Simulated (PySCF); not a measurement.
Gas-phase reaction: Si(NH₂)₄ + NH₃ + 4 SiH → 5 HSiNH₂

Energies from PySCF, thermal terms from the rigid-rotor harmonic-oscillator model, ideal gas at 1 bar. † marks an energy on the PBE0/def2-TZVP geometry and frequencies. CCSD(T) freezes the core. Open shells (unrestricted): SiH (multiplicity 2, electronic degeneracy 4); the rest are closed-shell singlets. Spin-orbit splitting is ignored; it lowers the true energy and changes the entropy of SiH. Si(NH₂)₄, HSiNH₂: computed as isolated molecules; such fragments, hydroxides, amides, oligomers or adducts are transient or little studied in the gas. CCSD(T) isn't extrapolated to the basis-set limit. The harmonic model lacks anharmonicity and excited electronic states, which grow with temperature; levels with a mode under 35 cm⁻¹ are left out. Internal rotation in Si(NH₂)₄, HSiNH₂ is treated as a harmonic vibration of one conformer, which makes the entropy rough.

ΔH° and ΔS° at 298 K: BLYP/def2-TZVP† -553 kJ, -95 J/K; CCSD(T)/def2-SVP† -515 kJ, -95 J/K; HF/def2-TZVP† -305 kJ, -95 J/K.

### Question
With the heat capacities included, give log10 K (1 bar) at 500, 1000, 1800, 2000, 2500 K from BLYP/def2-TZVP†, CCSD(T)/def2-SVP†, HF/def2-TZVP†.

### Answer
```csv
T (K),BLYP/def2-TZVP†,CCSD(T)/def2-SVP†,HF/def2-TZVP†
500,52.6,48.6,26.6
1000,23.2,21.2,10.2
1800,10.1,9.0,2.9
2000,8.5,7.5,2.0
2500,5.5,4.7,0.3
```
